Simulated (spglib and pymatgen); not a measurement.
**YZn$_{5}$: a form to analyse**

A powder of YZn5 is hexagonal.

Simulated powder pattern, Co Kα, λ = 1.79026 Å (kinematic, ideal powder, no thermal factors, no anomalous dispersion; the 18 strongest lines at most, above 1 %, up to 2θ = 90°):

```tsv
2θ (°)	I/Imax (%)
22.73	10
33.87	22
39.91	23
46.42	31
47.55	100
50.82	30
53.32	29
56.35	1.8
62.84	1.2
66.49	10
68.63	6.0
71.26	18
72.47	4.0
77.93	23
84.61	1.8
86.09	20
```

Question: Assign Miller indices and find the cell.

Answer: Centring P, a = b = 5.2456 Å, c = 4.1726 Å, α = β = 90.00°, γ = 120.00°. Lines: 22.73° (1 0 -1 0), 33.87° (1 0 -1 1), 39.91° (1 1 -2 0), 46.42° (2 0 -2 0), 47.55° (1 1 -2 1), 50.82° (0002), 53.32° (2 0 -2 1), 56.35° (1 0 -1 2), 62.84° (2 1 -3 0), 66.49° (1 1 -2 2), 68.63° (2 1 -3 1), 71.26° (2 0 -2 2), 72.47° (3 0 -3 0), 77.93° (3 0 -3 1), 84.61° (1 0 -1 3), 86.09° (2 2 -4 0). The structure behind the pattern has space group P6/mmm (No. 191); the lines alone need not fix it.

The structure is the DFT-relaxed one (GGA, GGA+U or r2SCAN) of Materials Project entry mp-30885. By spglib and pymatgen, symprec 0.01 Å.
